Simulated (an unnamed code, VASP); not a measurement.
## Si (Silicon): VASP beside the unnamed code

One calculation is typed for both programs; each brings its own data sets and cutoff. How far apart do they land?

Main program and level: unnamed code; plane waves, with VASP 6.6.1 beside it; relaxation of cell and atoms at LDA and relaxation of cell and atoms at PBE with D3(BJ).

## Step 1: Set-up

It takes space group Fd-3m (No. 227, cubic). The conventional cell has a = 5.431 Å, b = 5.431 Å, c = 5.431 Å, α = 90.00°, β = 90.00°, γ = 90.00°. Nearest to Si lie 4 Si at 2.35 Å.

Structure file:

```cif
data_structure
_symmetry_space_group_name_H-M 'Fd-3m:1'
_symmetry_Int_Tables_number 227
_cell_length_a 5.4309
_cell_length_b 5.4309
_cell_length_c 5.4309
_cell_angle_alpha 90.000
_cell_angle_beta 90.000
_cell_angle_gamma 90.000
_cell_volume 160.19
loop_
_atom_site_label
_atom_site_type_symbol
_atom_site_symmetry_multiplicity
_atom_site_Wyckoff_symbol
_atom_site_fract_x
_atom_site_fract_y
_atom_site_fract_z
_atom_site_occupancy
Si1 Si 8 b 0.00000 0.00000 0.50000 1
```

## Step 2: unnamed code: relaxation of cell and atoms, LDA

The unnamed code runs on its default PAW (the set named soft_2) files.

The relaxed volume is the usual yardstick between codes: its relative difference is about their pressure difference at one cell divided by the bulk modulus.

File input.yaml:

```yaml
crystal:
  lattice:
    - [0.0, 2.7154705, 2.7154705]
    - [2.7154705, 0.0, 2.7154705]
    - [2.7154705, 2.7154705, 0.0]
  atoms:
    - { symbol: Si, position: [0.0, 0.0, 0.0] }
    - { symbol: Si, position: [0.25, 0.25, 0.25] }
hamiltonian:
  xc: lda
  pseudopotentials: { kind: paw }
kpoints:
  mp_grid: { grid: [7, 7, 7] }
scf:
  occupations: { method: fermi_dirac, width: 0.05 }
relax:
  f_tol: 0.01
  max_steps: 60
  cell: { stress_tol: 0.05 }
output:
  forces: true
  stress: true
```

Run with:

```console
$ dft run input.yaml --threads 4 --pin off --max-ram 9216MiB --backend cpu --events-out ev --progress --plain --runs-dir out
```

Numbers of over 12 decimals in the logs are rounded to 6 here.

The log of the run:

```text
Engine: dft, aarch64-unknown-linux-gnu
Pseudopotentials: kind: paw
Pseudopotential: Si, paw, valence charge 4, recommended cutoff 420 eV (normal), Si.paw
Functional definition: SPW92
  exchange = slater_x
  correlation = pw_c
Crystal: 2 atoms, lattice volume = 40.047 Å³
Basis set: ecut = 420 eV, 749 PW (Γ)
Bands: 8, of which v1, the nominal top of the filled ones, is band 4 counted from 1 (3 counted from 0)
Symmetry: 48 space group operations
Space group: Fd-3m (ITA 227), of the structure as read, at distance tolerance 3.4e-5 Å
k-points: 20 of 343
Non-local potential: Si, projectors of the file, l = 0: 2, l = 1: 2, l = 2: 2
PAW form: soft (Blöchl's): semilocal exchange-correlation on the pseudo side does not see the compensation charge
PAW frozen core: Si, regenerated for the run's functional, and the local potential with it (the file was generated under x = pbe(κ = 0.804, μ = 0.219515), c = pbe(β = 0.066725))
PAW one-centre angular grid: Si, 110 points (default); XC on 64 Gauss nodes
Initial density: superposition of atomic densities (neutral atoms: chi_scale 0, normalization atom), corrected by the library's trained network
Initial wavefunctions: pseudopotential atomic-orbital guess
Functional: x = slater, c = lda
SCF iter   1: F=—  HF=-1217.284132 eV  |F-HF|=—  |Δ(HF+E_count)|=         —  Δρ=4.16e-3  dr2=4.12e-3  ethr=1.77e-3  ⟨swp⟩=5.9  Hψ=1417  notcnv=0
preconditioner: auto → none  [insulator: Δε(μ)=0.477 eV  Ē_g=9.410 eV  σ=0.050 eV  W_gap=0.98  n_scr=8 (ndim 8)  ℏωp=16.6 eV  f_vac=0.000  D(μ)=0.01/eV (n_scr^D=0)  ε∞_Penn≈4.1]
SCF iter   2: F=—  HF=-1217.283512 eV  |F-HF|=—  |Δ(HF+E_count)|=   6.20e-4  Δρ=1.93e-3  dr2=8.65e-4  ethr=5.15e-5  ⟨swp⟩=1.9  Hψ=357  notcnv=0
SCF iter   3: F=—  HF=-1217.283344 eV  |F-HF|=—  |Δ(HF+E_count)|=   1.68e-4  Δρ=8.70e-5  dr2=2.86e-6  ethr=1.08e-5  ⟨swp⟩=1.4  Hψ=186  notcnv=0
SCF iter   4: F=—  HF=-1217.283348 eV  |F-HF|=—  |Δ(HF+E_count)|=   4.49e-6  Δρ=2.90e-5  dr2=3.88e-7  ethr=3.58e-8  ⟨swp⟩=2.2  Hψ=240  notcnv=0
iter 5 did not close the SCF: its close was put off for the readings that it lacked (scf_convergence_deferred on its scf_iter line)
SCF iter   5: F=-1217.283348 eV  HF=-1217.283348 eV  |F-HF|=1.12e-8  |Δ(HF+E_count)|=   1.40e-7  Δρ=8.10e-6  dr2=2.29e-8  ethr=4.85e-9  ⟨swp⟩=2.0  Hψ=241  notcnv=0
SCF iter   6: F=-1217.283348 eV  HF=-1217.283348 eV  |F-HF|=1.59e-12  |Δ(HF+E_count)|=   7.78e-9  Δρ=2.18e-7  dr2=9.87e-12  ethr=2.86e-10  ⟨swp⟩=2.0  Hψ=558  notcnv=0
SCF 1 converged in 6 iterations: F = -1217.283348 eV  dr2 = 9.87e-12
  greatest PAW one-centre occupation: 0.639 electrons in one spin orbital (limit 2), on the Si atom at site 1 (counted from 0), in its partial waves of l = 0
relax step   1: F+E_penalty+E_count = -1217.28334793 eV  Δ(F+E_penalty+E_count) = +0.000e0 eV  max|allowed force component| = 2.313e-17 eV/Å  Δτ_max = 0.0000 Å  P = -1.476 GPa  Ω = 40.047 Å³  (6 SCF iters, dr2 threshold 1.00e-7 eV, accepted)
[...]
relax step   2: F+E_penalty+E_count = -1217.28622769 eV  Δ(F+E_penalty+E_count) = -2.880e-3 eV  max|allowed force component| = 6.245e-17 eV/Å  Δτ_max = 0.0000 Å  P = -0.363 GPa  Ω = 39.571 Å³  energy of the carried Pulay correction = +1.332e-4 eV  (4 SCF iters, dr2 threshold 2.00e-7 eV, accepted)
[...]
relax step   3: F+E_penalty+E_count = -1217.28644036 eV  Δ(F+E_penalty+E_count) = -2.127e-4 eV  max|allowed force component| = 6.014e-17 eV/Å  Δτ_max = 0.0000 Å  P = +0.009 GPa  Ω = 39.418 Å³  energy of the carried Pulay correction = +1.764e-4 eV  (3 SCF iters, dr2 threshold 2.00e-7 eV, accepted)
[...]
relax step   4: F+E_penalty+E_count = -1217.28628127 eV  Δ(F+E_penalty+E_count) = +1.591e-4 eV  max|allowed force component| = 6.245e-17 eV/Å  Δτ_max = 0.0000 Å  P = +0.003 GPa  Ω = 39.418 Å³  stress off target by 3.43e-3 GPa  SCF on the basis re-selected at this cell (its energy is not comparable with the rows above)  (3 SCF iters)
basis re-selected at this cell: Δ(F+E_penalty+E_count) = +1.591e-4 eV, ΔP = -0.006 GPa vs the last step (what re-selecting the basis moved, of the pressure what is left beyond the Pulay correction that the steps carried, after the strain that the cell walked since its last selection, with what the two solves' SCF thresholds leave and, on support functions, any second-order correction that the steps lacked; it is no m [...]
SCF converged after 3 iterations
Free energy (F): -1217.286281 eV
Harris-Foulkes:  -1217.286281 eV  (|F-HF|=6.82e-13)
Internal energy: -1217.286119 eV  (E = F + TS)
E sigma→0 (E₀):  -1217.286200 eV
Entropy (-TS):   -0.000162 eV (-0.081 meV/atom)
Fermi energy:    6.423121 eV
--- Per-component energies (eV) ---
  E_band       = 8.813516
  E_kinetic    = 81.506286
  E_local      = -55.966362  (includes V_loc(G=0)·N_el)
  E_nonlocal   = 54.251457
  E_hartree    = 14.715916
  E_xc         = -109.856701
  E_vxc        = -94.572873  (∫ρ·V_xc dr)
  E_paw        = -972.375595  (= ΣΔE_a)
  E_vpaw       = -5.836853  (= ΣTr[D̂ρ^β])
  E_aug_tail   = 0.000011  (compensation charges beyond the density's cutoff)
  E_ewald      = -229.729793
  E_core_change = 0.168661  (= ΣΔE_core)
  E_smearing   = -0.000162  (= −TS)
  E_closure    = 0.000000  (closes the sum)
  Σ components = -1217.286281   (vs F -1217.286281, Δ=0.00e0)
--- Forces (eV/Å), atoms counted from 1 ---
  atom   1  Si     0.00000000    -0.00000000    -0.00000000
  atom   2  Si     0.00000000     0.00000000     0.00000000
  max |Σ_I F_I| component: 2.78e-17 eV/Å
--- Stress (GPa, compression-positive) ---
        0.003434       0.000000      -0.000000
        0.000000       0.003434      -0.000000
       -0.000000       0.000000       0.003434
  P = ⅓ Tr σ = 0.0034 GPa (0.034 kbar)
--- Relaxed structure (3 steps of the walk, 3 accepted, 1 SCFs on fresh bases) ---
  F+E_penalty+E_count = -1217.28628127 eV   max|allowed force component| = 6.245e-17 eV/Å   (the final SCF, on the basis selected at the relaxed cell)
  cell:  # Å, volume = 39.4181 Å³
    - [0, 2.701190, 2.701190]
    - [2.701190, 0, 2.701190]
    - [2.701190, 2.701190, 0]
  atoms:
    - { symbol: Si, position: [0, 0, 0] }
    - { symbol: Si, position: [0.250000, 0.250000, 0.250000] }
```

It took 0.58 s on 4 threads of Arm Neoverse V2, shared host; peak memory 0.26 GiB; 1.6 s of CPU time.

## Step 3: VASP: relaxation of cell and atoms, LDA

The same cell, functional (in two slightly different forms), mesh and smearing now go to VASP, with its own data sets and cutoff.

Lines of VASP's logs that name or quote its potential files are left out.

File INCAR:

```
SYSTEM = Si
PREC = Accurate
ENCUT = 520
EDIFF = 1E-06
NELM = 100
ISMEAR = -1
SIGMA = 0.05
LREAL = .FALSE.
ALGO = Normal
GGA = CA
NBANDS = 10
LORBIT = 11
LWAVE = .FALSE.
LCHARG = .FALSE.
KPAR = 2
IBRION = 2
NSW = 60
ISIF = 3
EDIFFG = -0.01
```

File POSCAR:

```
Si
1.0
    0.0000000000      2.7154705000      2.7154705000
    2.7154705000      0.0000000000      2.7154705000
    2.7154705000      2.7154705000      0.0000000000
Si
2
Direct
    0.0000000000      0.0000000000      0.0000000000
    0.2500000000      0.2500000000      0.2500000000
```

File KPOINTS:

```
Automatic mesh
0
Gamma
7 7 7
0 0 0
```

Potentials, in the order of the species: Si (PBE family, release 64).

Run with:

```console
$ mpirun -np 2 vasp_std
```

The log of the run:

```text
[banner, memory and clock lines left out]
running    2 mpi-ranks, on    1 nodes
 distrk:  each k-point on    1 cores,    2 groups
 distr:  one band on    1 cores,    1 groups

 POSCAR found type information on POSCAR Si
 POSCAR found :  1 types and       2 ions
|                                                                             |
|               ----> ADVICE to this user running VASP <----                  |
|                                                                             |
|     You enforced a specific xc type in the INCAR file but a different       |
|     [... a line on the potential file left out ...]
|     I HOPE YOU KNOW WHAT YOU ARE DOING!                                     |
|                                                                             |

 LDA part: xc-table for (Slater(with rela. corr.)+CA(PZ))
 , standard interpolation
 POSCAR, INCAR and KPOINTS ok, starting setup
 FFT: planning ... GRIDC
 FFT: planning ... GRID_SOFT
 FFT: planning ... GRID
 WAVECAR not read
 entering main loop
       N       E                     dE             d eps       ncg     rms          rms(c)
DAV:   1     0.496161484126E+01    0.49616E+01   -0.33021E+03   400   0.631E+02
DAV:   2    -0.116297300555E+02   -0.16591E+02   -0.16185E+02   528   0.864E+01
DAV:   3    -0.120894757199E+02   -0.45975E+00   -0.45829E+00   532   0.125E+01
DAV:   4    -0.120931011791E+02   -0.36255E-02   -0.36240E-02   506   0.134E+00
DAV:   5    -0.120931286296E+02   -0.27451E-04   -0.27449E-04   466   0.108E-01    0.400E+00
DAV:   6    -0.119088919403E+02    0.18424E+00   -0.11582E-01   458   0.144E+00    0.239E+00
DAV:   7    -0.118266598332E+02    0.82232E-01   -0.19919E-01   470   0.194E+00    0.243E-01
DAV:   8    -0.118268662527E+02   -0.20642E-03   -0.68060E-03   460   0.492E-01    0.662E-02
DAV:   9    -0.118268329234E+02    0.33329E-04   -0.19916E-04   508   0.805E-02    0.472E-02
DAV:  10    -0.118268381632E+02   -0.52398E-05   -0.11060E-05   468   0.221E-02    0.199E-02
DAV:  11    -0.118268381410E+02    0.22197E-07   -0.36436E-07   274   0.384E-03
   1 F= -.11826838E+02 E0= -.11826772E+02  d E =-.118268E+02
 curvature:   0.00 expect dE= 0.000E+00 dE for cont linesearch  0.000E+00
 trial: gam= 0.00000 g(F)=  0.802E-50 g(S)=  0.380E-02 ort = 0.000E+00 (trialstep = 0.100E+01)
 search vector abs. value=  0.380E-02
 bond charge predicted
       N       E                     dE             d eps       ncg     rms          rms(c)
DAV:   1    -0.118292029933E+02   -0.23648E-02   -0.59731E-02   434   0.115E+00    0.210E-01
DAV:   2    -0.118279762644E+02    0.12267E-02   -0.14014E-03   444   0.207E-01    0.130E-01
DAV:   3    -0.118273993688E+02    0.57690E-03   -0.12631E-03   430   0.150E-01    0.292E-02
DAV:   4    -0.118273978333E+02    0.15355E-05   -0.18569E-05   462   0.297E-02    0.254E-02
DAV:   5    -0.118273948927E+02    0.29407E-05   -0.85568E-07   310   0.627E-03    0.349E-03
DAV:   6    -0.118273948725E+02    0.20123E-07   -0.94931E-08   218   0.205E-03
   2 F= -.11827395E+02 E0= -.11827311E+02  d E =-.556732E-03
 trial-energy change:   -0.000557  1 .order   -0.000534   -0.003803    0.002735
 step:   0.5867(harm=  0.5816)  dis= 0.00000  next Energy=   -11.827958 (dE=-0.112E-02)
 bond charge predicted
       N       E                     dE             d eps       ncg     rms          rms(c)
DAV:   1    -0.118282691490E+02   -0.87426E-03   -0.10134E-02   430   0.473E-01    0.863E-02
DAV:   2    -0.118280603609E+02    0.20879E-03   -0.23566E-04   436   0.852E-02    0.535E-02
DAV:   3    -0.118279618703E+02    0.98491E-04   -0.21552E-04   426   0.619E-02    0.118E-02
DAV:   4    -0.118279616179E+02    0.25241E-06   -0.31790E-06   462   0.122E-02
   3 F= -.11827962E+02 E0= -.11827885E+02  d E =-.112348E-02
 curvature:  -0.29 expect dE=-0.148E-08 dE for cont linesearch -0.148E-08
 trial: gam= 0.00000 g(F)=  0.486E-50 g(S)=  0.510E-08 ort =-0.441E-05 (trialstep = 0.917E+00)
 search vector abs. value=  0.520E-08
 reached required accuracy - stopping structural energy minimisation
```

Parts of OUTCAR (step 3):

```text
ion  position               nearest neighbor table
   1  0.000  0.000  0.000-   2 2.35   2 2.35   2 2.35   2 2.35
   2  0.250  0.250  0.250-   1 2.35   1 2.35   1 2.35   1 2.35

  LATTYP: Found a face centered cubic cell.
 ALAT       =     5.4309410000

 Subroutine GETGRP returns: Found 48 space group operations
 (whereof 24 operations were pure point group operations)

The static configuration has the point symmetry T_d .
 The point group associated with its full space group is O_h .

 Found     20 irreducible k-points:

   k-points           NKPTS =     20   k-points in BZ     NKDIM =     20   number of bands    NBANDS=     10

   dimension x,y,z NGX =    30 NGY =   30 NGZ =   30
   dimension x,y,z NGXF=    60 NGYF=   60 NGZF=   60

   ENCUT  =  520.0 eV  38.22 Ry    6.18 a.u.   7.14  7.14  7.14*2*pi/ulx,y,z

   NELECT =       8.0000    total number of electrons

 k-points in reciprocal lattice and weights: Automatic mesh
   0.00000000  0.00000000  0.00000000       0.003
   0.14285714  0.00000000  0.00000000       0.023
   0.28571429  0.00000000  0.00000000       0.023
   0.42857143  0.00000000  0.00000000       0.023
   0.14285714  0.14285714  0.00000000       0.017
   0.28571429  0.14285714  0.00000000       0.070
   0.42857143  0.14285714  0.00000000       0.070
  -0.42857143  0.14285714  0.00000000       0.070
  -0.28571429  0.14285714  0.00000000       0.070
[...]
-0.42857143  0.42857143  0.14285714       0.070
  -0.28571429  0.42857143  0.14285714       0.070

 average (electrostatic) potential at core
       1 -82.7178       2 -82.7178

 E-fermi :   5.9878

 k-point     1 :       0.0000    0.0000    0.0000
  band No.  band energies     occupation
      1      -6.2622      2.00000
      2       5.7810      1.96852
      3       5.7810      1.96852
      4       5.7810      1.96852
      5       8.3076      0.00000
      6       8.3076      0.00000
      7       8.3076      0.00000
      8       9.1061      0.00000
      9      13.4801      0.00000
    ...

 k-point     2 :       0.1429    0.0000    0.0000
  band No.  band energies     occupation
      1      -5.9935      2.00000
      2       3.8236      2.00000
      3       5.4166      1.99998
      4       5.4166      1.99998
      5       8.1686      0.00000
      6       8.8367      0.00000
      7       8.8367      0.00000
      8      10.7665      0.00000
      9      12.9625      0.00000
    ...

 k-point     3 :       0.2857    0.0000    0.0000
  band No.  band energies     occupation
      1      -5.2180      2.00000
      2       1.1764      2.00000
      3       4.8953      2.00000
      4       4.8953      2.00000
      5       7.6196      0.00000
      6       9.2837      0.00000
      7       9.2837      0.00000
      8      13.1476      0.00000
      9      13.2446      0.00000
    ...

  Total        0.0002655      0.0002655      0.0002655      0.0000000     -0.0000000     -0.0000000
  in kB        0.0107279      0.0107279      0.0107279      0.0000000     -0.0000000     -0.0000000
  external PRESSURE =       0.0107279 kB  Pullay stress =       0.0000000 kB

  energy-cutoff  :      520.00
  volume of cell :       39.66
      direct lattice vectors                 reciprocal lattice vectors
    -0.000000000  2.706660188  2.706660188    -0.184729506  0.184729506  0.184729506
     2.706660188  0.000000000  2.706660188     0.184729506 -0.184729506  0.184729506
     2.706660188  2.706660188  0.000000000     0.184729506  0.184729506 -0.184729506

 POSITION                                       TOTAL-FORCE (eV/Angst)
 -----------------------------------------------------------------------------------
      0.00000      0.00000      0.00000        -0.000000      0.000000      0.000000
      1.35333      1.35333      1.35333         0.000000     -0.000000     -0.000000
 -----------------------------------------------------------------------------------
    total drift:                               -0.000000     -0.000000     -0.000000

  FREE ENERGIE OF THE ION-ELECTRON SYSTEM (eV)
  ---------------------------------------------------
  free  energy   TOTEN  =       -11.8279616179 eV

  energy  without entropy=      -11.8278086318  energy(sigma->0) =      -11.82788512

 reached required accuracy - stopping structural energy minimisation

 total charge
# of ion       s       p       d       tot
------------------------------------------
    1        0.751   0.947   0.000   1.697
    2        0.751   0.947   0.000   1.697
--------------------------------------------------
tot          1.501   1.893   0.000   3.394

[... 3 further parts left out ...]
```

The PAW data sets were made with PBE, though LDA sets exist; this is a small mismatch.

## Step 4: Comparison

Known differences besides the PAW data sets themselves: the two LDA forms differ slightly; both relaxations stop at a tolerance, which leaves soft axes loose, and VASP keeps its plane-wave basis; the cutoff is 420 eV in the unnamed code and 520 eV in VASP; the unnamed code makes its cores anew for this functional, VASP keeps those of its PBE data sets; the unnamed code adds a Pulay correction to the stress that steers its cell, VASP none. Total energies have different zeros and are not compared.

The two programs side by side:

```
                                         quantity  unnamed  VASP  difference
                                      volume (Å³)   39.42  39.66     -0.61 %
edge a after relaxation, in the typed setting (Å)   3.820  3.828     -0.20 %
```

The walks stopped with 0.00 GPa left in the unnamed code and 0.00 GPa in VASP; each walk ends within a tolerance, so the volume difference is uncertain by about these residues over the bulk modulus, most in soft cells.

(Part 1 of 2 ends here.)

[Lines on the potential files, build, host, timing and source positions are cut from VASP's logs without a mark.]

[Logs are printed without paths, hosts, clocks, repeated set-up lines and the standing remarks that a program may print on its own settings, such as how far it seeks lower states.]

[Hosts, paths, dates, database ids (printed as entryN), source tags and the programs' standing remarks are cut or masked in the printed files.]
